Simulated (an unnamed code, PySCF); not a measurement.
Noncovalent pair: CH4 (SMILES C) (first 5 atoms) with C3H8O (SMILES CC(C)O); geometry from B3LYP-D3(BJ)/def2-TZVP, rigid monomers moved along the line of their centres of mass till H3···O9 is 3.61 Å.
(charge 0, multiplicity 1):
```xyz
17

C     -0.02375     0.08597     0.25668
H      0.55077     0.99697     0.42466
H     -0.02841    -0.51653     1.16366
H     -1.04657     0.35040    -0.01039
H      0.42698    -0.47678    -0.56030
C      1.27278     0.70082     5.23214
C      0.01241    -0.11600     5.48260
C     -1.25330     0.64242     5.12971
O      0.00547    -1.31058     4.69009
H      1.27796     1.60474     5.84482
H      1.33342     0.99133     4.18189
H      2.16874     0.12628     5.48200
H     -0.02633    -0.39376     6.54495
H     -2.13004     0.01620     5.29608
H     -1.23649     0.93856     4.07948
H     -1.34492     1.53993     5.74338
H      0.81856    -1.79780     4.86134
```

Monomers are frozen at their geometry in the pair; levels with a basis set take the counterpoise correction.

Cores are frozen in the correlated methods.

Codes used: unnamed code; PySCF for the dispersion terms. Each number belongs to the level named beside it.

PBE/def2-TZVPPD gives -0.33 kcal/mol for the interaction energy.

Q: How do the other levels lie against it? Give each less PBE: PBE-D3(BJ)/def2-TZVPPD, r2SCAN/def2-TZVPPD, B3LYP/def2-TZVPPD, wB97M-V/def2-TZVPPD, MP2/aug-cc-pVDZ.

A: PBE-D3(BJ)/def2-TZVPPD -0.37; r2SCAN/def2-TZVPPD 0.05; B3LYP/def2-TZVPPD 0.33; wB97M-V/def2-TZVPPD -0.21; MP2/aug-cc-pVDZ -0.18 kcal/mol. 2 of 5 lie above PBE; the widest gap is to PBE-D3(BJ)/def2-TZVPPD.
